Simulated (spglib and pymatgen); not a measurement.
Dy₂SeO₂: trigonal, a = 3.8237 Å, b = 3.8237 Å, c = 6.7888 Å, α = 90.00°, β = 90.00°, γ = 120.00°.

**Question.** Give the spacings of the planes (3 2 -2) and (131) and the angle between them.

**Answer.** d(3 2 -2) = 0.741 Å, d(131) = 0.910 Å, angle between normals 30.4°; both lie in the zone [8 -5 7].

**Question.** Give the spacings of the planes (1 3 -2) and (321) and the angle between them.

**Answer.** d(1 3 -2) = 0.887 Å, d(321) = 0.755 Å, angle between normals 31.1°; both lie in the zone [1 -1 -1].

**Question.** Give the spacings of the planes (001) and (112) and the angle between them.

**Answer.** d(001) = 6.789 Å, d(112) = 1.666 Å, angle between normals 60.6°; both lie in the zone [-1 1 0].

Coordinates from mp-769284 of the Materials Project (computed, not measured). (spglib and pymatgen; tolerance 0.01 Å.)
